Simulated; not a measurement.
Input file for C₅H₇N, SMILES C(C)/C=C\C#N, B3LYP-D3(BJ)/def2-SVP.

Input for the program:
```yaml
crystal:
  periodic: [false, false, false]
  atoms:
    - {symbol: C, position_ang: [-2.27147217, 0.62899436, 0.52640429]}
    - {symbol: C, position_ang: [-1.23631004, -0.40661894, 0.08485286]}
    - {symbol: C, position_ang: [-0.35771459, 0.14172072, -0.98677511]}
    - {symbol: C, position_ang: [0.97146284, 0.22177512, -0.91784812]}
    - {symbol: C, position_ang: [1.71398462, -0.21961572, 0.19448976]}
    - {symbol: N, position_ang: [2.33703639, -0.56991649, 1.09210217]}
    - {symbol: H, position_ang: [-1.77708852, 1.50630274, 0.93760361]}
    - {symbol: H, position_ang: [-2.88643891, 0.94090565, -0.31533178]}
    - {symbol: H, position_ang: [-2.91955612, 0.20880128, 1.29095802]}
    - {symbol: H, position_ang: [-0.63455224, -0.72210900, 0.93929218]}
    - {symbol: H, position_ang: [-1.75995223, -1.28399546, -0.30808865]}
    - {symbol: H, position_ang: [-0.86413814, 0.50748390, -1.87094229]}
    - {symbol: H, position_ang: [1.56276750, 0.63449328, -1.72494819]}
basis:
  gaussian:
    orbitals: def2-SVP
hamiltonian:
  xc: b3lyp
  dispersion: d3bj
relax: {f_tol: 0.002, max_steps: 200}
```

Program output:

```
WARN dft: RAYON_NUM_THREADS=1 ignored (pool sized by the plan → 1); use --threads N
Functional definition: B3LYP
integrals: 0.09 GiB planned
1375 factors; integrals over basis functions are off by at most 3.1e-4 eV
mean field: 0.51 GiB planned
mean field evaluation 1: about -6774.3402 eV, gradient 6.0e1 eV
mean field evaluation 2: about -6769.8331 eV, gradient 7.5e1 eV
mean field evaluation 4: about -6783.1887 eV, gradient 4.1e0 eV
mean field evaluation 8: about -6783.2733 eV, gradient 2.6e-1 eV
mean field evaluation 16: about -6783.2734 eV, gradient 2.0e-5 eV
mean field -6783.27344131 eV, -249.2807011004 hartree, gradient 2.0e-5 eV, S^2 0.000000; 0 other end points of the search recorded, 0 dependent functions left out
the calculation of the forces begins
reference -6783.27368766 eV, -249.2807101535 hartree; 22, 22 occupied and 97, 97 virtual orbitals, 1375 factors
relax step   1: F+E_penalty+E_count = -6783.74270943 eV  Δ(F+E_penalty+E_count) = +0.000e0 eV  max|allowed force component| = 1.465e0 eV/Å  Δτ_max = 0.0000 Å  (28 SCF iters, accepted)
these checks for a lower state are left out or cut short: starts, cluster_reference, orbital_swaps, neighbouring_geometries, increment
integrals: 0.09 GiB planned
1375 factors; integrals over basis functions are off by at most 3.3e-4 eV
mean field: 0.51 GiB planned
mean field -6783.33605213 eV, -249.2830020053 hartree, gradient 1.3e-5 eV, S^2 0.000000; 0 other end points of the search recorded, 0 dependent functions left out
the calculation of the forces begins
reference -6783.33630027 eV, -249.2830111244 hartree; 22, 22 occupied and 97, 97 virtual orbitals, 1375 factors
relax step   2: F+E_penalty+E_count = -6783.79952499 eV  Δ(F+E_penalty+E_count) = -5.682e-2 eV  max|allowed force component| = 3.488e-1 eV/Å  Δτ_max = 0.0478 Å  (33 SCF iters, accepted)
these checks for a lower state are left out or cut short: starts, cluster_reference, orbital_swaps, neighbouring_geometries, increment
integrals: 0.09 GiB planned
1375 factors; integrals over basis functions are off by at most 3.3e-4 eV
mean field: 0.51 GiB planned
mean field -6783.34108792 eV, -249.2831870675 hartree, gradient 1.3e-5 eV, S^2 0.000000; 0 other end points of the search recorded, 0 dependent functions left out
the calculation of the forces begins
reference -6783.34133669 eV, -249.2831962095 hartree; 22, 22 occupied and 97, 97 virtual orbitals, 1375 factors
relax step   3: F+E_penalty+E_count = -6783.80297883 eV  Δ(F+E_penalty+E_count) = -3.454e-3 eV  max|allowed force component| = 9.293e-2 eV/Å  Δτ_max = 0.0418 Å  (33 SCF iters, accepted)
these checks for a lower state are left out or cut short: starts, cluster_reference, orbital_swaps, neighbouring_geometries, increment
integrals: 0.09 GiB planned
1375 factors; integrals over basis functions are off by at most 3.3e-4 eV
mean field: 0.51 GiB planned
mean field evaluation 32: about -6783.2930 eV, gradient 1.2e0 eV
mean field -6783.34251771 eV, -249.2832396112 hartree, gradient 1.3e-5 eV, S^2 0.000000; 0 other end points of the search recorded, 0 dependent functions left out
the calculation of the forces begins
reference -6783.34276642 eV, -249.2832487509 hartree; 22, 22 occupied and 97, 97 virtual orbitals, 1375 factors
relax step   4: F+E_penalty+E_count = -6783.80415667 eV  Δ(F+E_penalty+E_count) = -1.178e-3 eV  max|allowed force component| = 7.373e-2 eV/Å  Δτ_max = 0.0238 Å  (32 SCF iters, accepted)
these checks for a lower state are left out or cut short: starts, cluster_reference, orbital_swaps, neighbouring_geometries, increment
integrals: 0.09 GiB planned
1375 factors; integrals over basis functions are off by at most 3.3e-4 eV
mean field: 0.51 GiB planned
mean field -6783.34271646 eV, -249.2832469152 hartree, gradient 1.3e-5 eV, S^2 0.000000; 0 other end points of the search recorded, 0 dependent functions left out
the calculation of the forces begins
reference -6783.34296488 eV, -249.2832560445 hartree; 22, 22 occupied and 97, 97 virtual orbitals, 1375 factors
relax step   5: F+E_penalty+E_count = -6783.80445290 eV  Δ(F+E_penalty+E_count) = -2.962e-4 eV  max|allowed force component| = 3.916e-2 eV/Å  Δτ_max = 0.0163 Å  (33 SCF iters, accepted)
these checks for a lower state are left out or cut short: starts, cluster_reference, orbital_swaps, neighbouring_geometries, increment
integrals: 0.09 GiB planned
1375 factors; integrals over basis functions are off by at most 3.3e-4 eV
mean field: 0.51 GiB planned
mean field -6783.34271864 eV, -249.2832469953 hartree, gradient 1.1e-5 eV, S^2 0.000000; 0 other end points of the search recorded, 0 dependent functions left out
the calculation of the forces begins
reference -6783.34296707 eV, -249.2832561250 hartree; 22, 22 occupied and 97, 97 virtual orbitals, 1375 factors
relax step   6: F+E_penalty+E_count = -6783.80475305 eV  Δ(F+E_penalty+E_count) = -3.001e-4 eV  max|allowed force component| = 1.060e-2 eV/Å  Δτ_max = 0.0070 Å  (25 SCF iters, accepted)
these checks for a lower state are left out or cut short: starts, cluster_reference, orbital_swaps, neighbouring_geometries, increment
integrals: 0.09 GiB planned
1375 factors; integrals over basis functions are off by at most 3.3e-4 eV
mean field: 0.51 GiB planned
mean field -6783.34264565 eV, -249.2832443130 hartree, gradient 2.0e-5 eV, S^2 0.000000; 0 other end points of the search recorded, 0 dependent functions left out
the calculation of the forces begins
reference -6783.34289405 eV, -249.2832534415 hartree; 22, 22 occupied and 97, 97 virtual orbitals, 1375 factors
relax step   7: F+E_penalty+E_count = -6783.80479138 eV  Δ(F+E_penalty+E_count) = -3.833e-5 eV  max|allowed force component| = 6.354e-3 eV/Å  Δτ_max = 0.0046 Å  (24 SCF iters, accepted)
these checks for a lower state are left out or cut short: starts, cluster_reference, orbital_swaps, neighbouring_geometries, increment
integrals: 0.09 GiB planned
1375 factors; integrals over basis functions are off by at most 3.3e-4 eV
mean field: 0.51 GiB planned
mean field evaluation 64: about -6783.3425 eV, gradient 1.3e-5 eV
mean field -6783.34246031 eV, -249.2832375016 hartree, gradient 1.3e-5 eV, S^2 0.000000; 0 other end points of the search recorded, 0 dependent functions left out
the calculation of the forces begins
reference -6783.34270861 eV, -249.2832466265 hartree; 22, 22 occupied and 97, 97 virtual orbitals, 1375 factors
relax step   8: F+E_penalty+E_count = -6783.80484574 eV  Δ(F+E_penalty+E_count) = -5.436e-5 eV  max|allowed force component| = 1.379e-2 eV/Å  Δτ_max = 0.0129 Å  (33 SCF iters, accepted)
these checks for a lower state are left out or cut short: starts, cluster_reference, orbital_swaps, neighbouring_geometries, increment
integrals: 0.09 GiB planned
1375 factors; integrals over basis functions are off by at most 3.3e-4 eV
mean field: 0.51 GiB planned
mean field -6783.34235200 eV, -249.2832335212 hartree, gradient 2.4e-5 eV, S^2 0.000000; 0 other end points of the search recorded, 0 dependent functions left out
the calculation of the forces begins
reference -6783.34260022 eV, -249.2832426433 hartree; 22, 22 occupied and 97, 97 virtual orbitals, 1375 factors
relax step   9: F+E_penalty+E_count = -6783.80486706 eV  Δ(F+E_penalty+E_count) = -2.132e-5 eV  max|allowed force component| = 9.232e-3 eV/Å  Δτ_max = 0.0085 Å  (24 SCF iters, accepted)
these checks for a lower state are left out or cut short: starts, cluster_reference, orbital_swaps, neighbouring_geometries, increment
integrals: 0.09 GiB planned
1375 factors; integrals over basis functions are off by at most 3.3e-4 eV
mean field: 0.51 GiB planned
mean field -6783.34231249 eV, -249.2832320693 hartree, gradient 8.7e-6 eV, S^2 0.000000; 0 other end points of the search recorded, 0 dependent functions left out
the calculation of the forces begins
reference -6783.34256066 eV, -249.2832411894 hartree; 22, 22 occupied and 97, 97 virtual orbitals, 1375 factors
relax step  10: F+E_penalty+E_count = -6783.80487593 eV  Δ(F+E_penalty+E_count) = -8.864e-6 eV  max|allowed force component| = 3.507e-3 eV/Å  Δτ_max = 0.0050 Å  (24 SCF iters, accepted)
these checks for a lower state are left out or cut short: starts, cluster_reference, orbital_swaps, neighbouring_geometries, increment
integrals: 0.09 GiB planned
1375 factors; integrals over basis functions are off by at most 3.3e-4 eV
mean field: 0.51 GiB planned
mean field -6783.34230815 eV, -249.2832319100 hartree, gradient 8.9e-5 eV, S^2 0.000000; 0 other end points of the search recorded, 0 dependent functions left out
the calculation of the forces begins
reference -6783.34255629 eV, -249.2832410291 hartree; 22, 22 occupied and 97, 97 virtual orbitals, 1375 factors
relax step  11: F+E_penalty+E_count = -6783.80487746 eV  Δ(F+E_penalty+E_count) = -1.534e-6 eV  max|allowed force component| = 5.419e-3 eV/Å  Δτ_max = 0.0032 Å  (21 SCF iters, accepted)
these checks for a lower state are left out or cut short: starts, cluster_reference, orbital_swaps, neighbouring_geometries, increment
integrals: 0.09 GiB planned
1375 factors; integrals over basis functions are off by at most 3.3e-4 eV
mean field: 0.51 GiB planned
mean field -6783.34231381 eV, -249.2832321181 hartree, gradient 2.7e-5 eV, S^2 0.000000; 0 other end points of the search recorded, 0 dependent functions left out
the calculation of the forces begins
reference -6783.34256195 eV, -249.2832412368 hartree; 22, 22 occupied and 97, 97 virtual orbitals, 1375 factors
relax step  12: F+E_penalty+E_count = -6783.80487961 eV  Δ(F+E_penalty+E_count) = -2.152e-6 eV  max|allowed force component| = 4.526e-3 eV/Å  Δτ_max = 0.0012 Å  (21 SCF iters, accepted)
these checks for a lower state are left out or cut short: starts, cluster_reference, orbital_swaps, neighbouring_geometries, increment
integrals: 0.09 GiB planned
1375 factors; integrals over basis functions are off by at most 3.3e-4 eV
mean field: 0.51 GiB planned
mean field -6783.34229713 eV, -249.2832315051 hartree, gradient 2.1e-5 eV, S^2 0.000000; 0 other end points of the search recorded, 0 dependent functions left out
the calculation of the forces begins
reference -6783.34254526 eV, -249.2832406237 hartree; 22, 22 occupied and 97, 97 virtual orbitals, 1375 factors
relax step  13: F+E_penalty+E_count = -6783.80487979 eV  Δ(F+E_penalty+E_count) = -1.755e-7 eV  max|allowed force component| = 3.786e-3 eV/Å  Δτ_max = 0.0006 Å  (20 SCF iters, accepted)
these checks for a lower state are left out or cut short: starts, cluster_reference, orbital_swaps, neighbouring_geometries, increment
integrals: 0.09 GiB planned
1375 factors; integrals over basis functions are off by at most 3.3e-4 eV
mean field: 0.51 GiB planned
mean field -6783.34230608 eV, -249.2832318341 hartree, gradient 2.2e-5 eV, S^2 0.000000; 0 other end points of the search recorded, 0 dependent functions left out
the calculation of the forces begins
reference -6783.34255422 eV, -249.2832409528 hartree; 22, 22 occupied and 97, 97 virtual orbitals, 1375 factors
relax step  14: F+E_penalty+E_count = -6783.80488113 eV  Δ(F+E_penalty+E_count) = -1.344e-6 eV  max|allowed force component| = 9.044e-4 eV/Å  Δτ_max = 0.0004 Å  (20 SCF iters, accepted)
integrals: 0.09 GiB planned
1375 factors; integrals over basis functions are off by at most 3.3e-4 eV
mean field: 0.51 GiB planned
mean field evaluation 96: about -6769.1152 eV, gradient 7.7e1 eV
mean field -6783.34230608 eV, -249.2832318341 hartree, gradient 2.2e-5 eV, S^2 0.000000; 1 other end points of the search recorded, 0 dependent functions left out
the calculation of the forces begins
reference -6783.34255422 eV, -249.2832409528 hartree; 22, 22 occupied and 97, 97 virtual orbitals, 1375 factors
Total energy: -6783.80512927 eV, -249.3002402723 hartree
Atom 0 at    -2.271685     0.635170     0.546481 Å, force    -0.000363     0.000110    -0.000738 eV/Å
Atom 1 at    -1.258578    -0.414941     0.068479 Å, force     0.000602    -0.000212     0.000778 eV/Å
Atom 2 at    -0.353228     0.112233    -0.999960 Å, force    -0.000463    -0.000379    -0.000078 eV/Å
Atom 3 at     0.986976     0.218799    -0.928627 Å, force     0.000696     0.000509    -0.000118 eV/Å
Atom 4 at     1.746606    -0.186621     0.214424 Å, force    -0.000904    -0.000266     0.000076 eV/Å
Atom 5 at     2.371764    -0.511306     1.138318 Å, force     0.000507     0.000128     0.000033 eV/Å
Atom 6 at    -1.760107     1.499387     0.997877 Å, force     0.000086    -0.000085     0.000116 eV/Å
Atom 7 at    -2.889623     1.007153    -0.287025 Å, force    -0.000337     0.000292     0.000277 eV/Å
Atom 8 at    -2.948370     0.207178     1.301680 Å, force     0.000155     0.000006    -0.000289 eV/Å
Atom 9 at    -0.663741    -0.786095     0.917496 Å, force     0.000301    -0.000170    -0.000094 eV/Å
Atom 10 at    -1.806870    -1.283381    -0.340623 Å, force    -0.000188     0.000102    -0.000051 eV/Å
Atom 11 at    -0.834420     0.461259    -1.921306 Å, force     0.000037     0.000153     0.000015 eV/Å
Atom 12 at     1.559305     0.629384    -1.765444 Å, force    -0.000128    -0.000187     0.000073 eV/Å
Dipole moment:    -0.636342     0.179047    -0.524582 e Å
```

The calculation finished and met its thresholds.
